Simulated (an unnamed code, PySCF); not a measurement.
Gas-phase reaction (SMILES): C[Si](Br)(Br)Br -> [CH3] (CH3) + Br[Si](Br)Br; the C-Si bond at the site shown breaks (other sites are not compared here).

Geometries: B3LYP-D3(BJ)/def2-TZVP minima from the unnamed code. Valence correlation only, unless marked. UHF or UKS for open shells. No spin-orbit coupling. The frozen core is the preceding noble-gas configuration, with the filled d and f shells of earlier blocks. Non-relativistic. CBS(X,Y): correlation extrapolated as X^-3; Hartree-Fock from the larger set. Thermal terms are rigid-rotor harmonic-oscillator values from B3LYP-D3(BJ) frequencies (unnamed code or PySCF) at 298.15 K and 1 atm. 1 Eh = 627.5095 kcal/mol.

| species | E, CCSD(T)/CBS(def2-TZVPPD,def2-QZVPPD) (unnamed code) (Eh) | E, PBE0-D4/def2-TZVPD (unnamed code + dftd4) (Eh) | H - E (Eh) |
|---|---|---|---|
| C[Si](Br)(Br)Br | -8047.14632 | -8051.01526 | 0.04981 |
| [CH3] (CH3) | -39.77884 | -39.79966 | 0.03371 |
| Br[Si](Br)Br | -8007.21611 | -8011.07106 | 0.01039 |

Task: Work out ΔE and ΔH at 298.15 K at the first level, then ΔH at the second.

Result: 
1. ΔE = [(-39.77884) + (-8007.21611)] - [(-8047.14632)] = 0.15137 Eh = 95.0 kcal/mol at CCSD(T)/CBS(def2-TZVPPD,def2-QZVPPD).
2. The terms H - E add up to -0.00571 Eh, so ΔH = (0.15137 + (-0.00571))×627.5095 = 91.4 kcal/mol.
3. At PBE0-D4/def2-TZVPD the same steps give ΔE = 90.7 and ΔH = 87.1 kcal/mol, a shift of -4.3 from the first level.
4. These values are not checked against measurement here, since the tables used lack a sound gas-phase enthalpy of formation for at least one species.
